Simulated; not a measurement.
Some atoms of an NVE trajectory of LiF (rock salt), cell Li32F32, with the crystal as the starting point, held near 5 GPa [in the run: it stayed crystalline; mean temperature 303 K (target 300 K); density 2.65 g/cm³]; time step 1.5 fs, velocity Verlet. All values below come from PBE (plane waves, PAW). On the run's last frame a denser k-mesh moved the forces by 0.004 eV/Å rms, the static pressure by -0.19 GPa and the free energy by -3 meV/atom, which is about how far such values are converged.

| atom | mass (u) | x y z (Å) | v (Å/fs) | F (eV/Å) |
|---|---|---|---|---|
| F28 | 18.998 | 2.18494 5.98483 6.20468 | -0.004722 -0.006248 0.003026 | 0.3059 -0.1255 0.1588 |
| F40 | 18.998 | 4.45036 1.83991 0.06255 | -0.001132 -0.002985 0.005263 | -1.0763 0.2795 0.7753 |
| F44 | 18.998 | 6.17291 2.09021 6.22793 | 0.002992 -0.008454 -0.002622 | 0.8198 -0.6977 -0.0083 |
| Li47 | 6.940 | 6.20248 2.03766 4.27763 | -0.000024 0.001447 0.000331 | 0.2665 -0.2435 -0.0216 |
| F54 | 18.998 | 4.25266 3.97857 2.12957 | -0.000713 0.000164 -0.001486 | 0.3719 -0.1891 0.5475 |
| F56 | 18.998 | 4.15590 6.06704 0.26189 | -0.000063 -0.000466 -0.000032 | 0.6535 -0.1856 -0.5454 |

Problem. Give their positions one step later.

Solution. x' = x + vΔt + FΔt²/(2m), with 1 eV/(Å·u) = 0.0096485 Å/fs².
```
atom             x' y' z' (Å)
----  -----------------------
F28   2.17803 5.97539 6.20931
F40   4.44805 1.83559 0.07088
F44   6.17787 2.07713 6.22400
Li47  6.20286 2.03945 4.27809
F54   4.25180 3.97870 2.12766
F56   4.15618 6.06624 0.26153
```
